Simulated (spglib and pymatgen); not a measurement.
## EuPb: one structure

EuPb: tetragonal, a = 4.0898 Å, b = 4.0898 Å, c = 3.8569 Å, α = 90.00°, β = 90.00°, γ = 90.00°.

### Question
Give the spacings of the planes (-1 2 1) and (3 -2 3) and the angle between them.

### Answer
d(-1 2 1) = 1.653 Å, d(3 -2 3) = 0.851 Å, angle between normals 107.7°; both lie in the zone [4 3 -2].

### Question
Give the spacings of the planes (332) and (3 1 -2) and the angle between them.

### Answer
d(332) = 0.862 Å, d(3 1 -2) = 1.074 Å, angle between normals 65.5°; both lie in the zone [-4 6 -3].

### Question
Give the spacings of the planes (-2 2 3) and (123) and the angle between them.

### Answer
d(-2 2 3) = 0.961 Å, d(123) = 1.052 Å, angle between normals 42.9°; both lie in the zone [0 3 -2].

Structure: Materials Project mp-20394, relaxed with DFT. Analysis: spglib and pymatgen, 0.01 Å.
